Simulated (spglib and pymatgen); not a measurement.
Lu₄CdPd: a form to analyse

Space group F-43m (No. 216); a = 13.3158 Å, b = 13.3158 Å, c = 13.3158 Å, α = 90.00°, β = 90.00°, γ = 90.00°

| atom | site | symmetry | x | y | z |
|---|---|---|---|---|---|
| Lu | 16e | .3m | 0.6450 | 0.6450 | 0.6450 |
| Lu | 24f | 2.mm | 0.0000 | 0.0000 | 0.1892 |
| Lu | 24g | 2.mm | 0.0650 | 0.2500 | 0.2500 |
| Cd | 16e | .3m | 0.4176 | 0.4176 | 0.4176 |
| Pd | 16e | .3m | 0.8549 | 0.8549 | 0.8549 |

**Question.** List the spots of the zero-order Laue zone for the beam along [1 -1 0].

**Answer.** one of each Friedel pair, out to 0.42 1/Å (kinematic intensities, thin crystal, no double diffraction; above 0.5 % of the strongest):

```json
[
 {"hkl": "111", "g (1/Å)": "0.130", "d (Å)": "7.688", "I (%)": "0.6"},
 {"hkl": "1 1 -1", "g (1/Å)": "0.130", "d (Å)": "7.688", "I (%)": "0.6"},
 {"hkl": "113", "g (1/Å)": "0.249", "d (Å)": "4.015", "I (%)": "0.7"},
 {"hkl": "1 1 -3", "g (1/Å)": "0.249", "d (Å)": "4.015", "I (%)": "0.7"},
 {"hkl": "222", "g (1/Å)": "0.260", "d (Å)": "3.844", "I (%)": "1.8"},
 {"hkl": "2 2 -2", "g (1/Å)": "0.260", "d (Å)": "3.844", "I (%)": "1.8"},
 {"hkl": "331", "g (1/Å)": "0.327", "d (Å)": "3.055", "I (%)": "21"},
 {"hkl": "3 3 -1", "g (1/Å)": "0.327", "d (Å)": "3.055", "I (%)": "21"},
 {"hkl": "224", "g (1/Å)": "0.368", "d (Å)": "2.718", "I (%)": "53"},
 {"hkl": "2 2 -4", "g (1/Å)": "0.368", "d (Å)": "2.718", "I (%)": "53"},
 {"hkl": "333", "g (1/Å)": "0.390", "d (Å)": "2.563", "I (%)": "97"},
 {"hkl": "3 3 -3", "g (1/Å)": "0.390", "d (Å)": "2.563", "I (%)": "97"},
 {"hkl": "115", "g (1/Å)": "0.390", "d (Å)": "2.563", "I (%)": "100"},
 {"hkl": "1 1 -5", "g (1/Å)": "0.390", "d (Å)": "2.563", "I (%)": "100"},
 {"hkl": "440", "g (1/Å)": "0.425", "d (Å)": "2.354", "I (%)": "93"}
]
```

The structure is the DFT-relaxed one (GGA, GGA+U or r2SCAN) of Materials Project entry mp-1210768. (spglib and pymatgen; tolerance 0.01 Å.)
